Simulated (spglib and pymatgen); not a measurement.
```
PrMnGeO5
1.0
    5.72688     0.00000     0.00000
   -1.71571     5.53785     0.00000
   -1.14077    -2.42295     6.51836
Pr Mn Ge O
2 2 2 10
Direct
  0.35020   0.18835   0.72056
  0.64980   0.81165   0.27944
  0.00000   0.50000   0.00000
  0.00000   0.50000   0.50000
  0.69615   0.83620   0.76650
  0.30385   0.16380   0.23350
  0.93483   0.58604   0.26187
  0.06517   0.41396   0.73813
  0.27066   0.85201   0.07636
  0.72934   0.14799   0.92364
  0.06221   0.16904   0.36635
  0.93779   0.83096   0.63365
  0.57628   0.24126   0.43971
  0.42372   0.75874   0.56029
  0.32425   0.36902   0.08992
  0.67575   0.63098   0.91008
```

Question: Compute the reciprocal basis b1, b2, b3 (a_i·b_j = 2π δ_ij).

Answer: rows in 1/Å:
```
1.0971  0.3399  0.3184
0.0000  1.1346  0.4217
0.0000  0.0000  0.9639
```

Zone volume 1.200 Å⁻³.

Question: Reduce the Γ-centred 8×10×8 Monkhorst–Pack mesh by symmetry and time reversal: how many points are left?

Answer: 324 of 640.

Structure: Materials Project mp-619064, relaxed with DFT. Analysis: spglib and pymatgen, 0.01 Å.
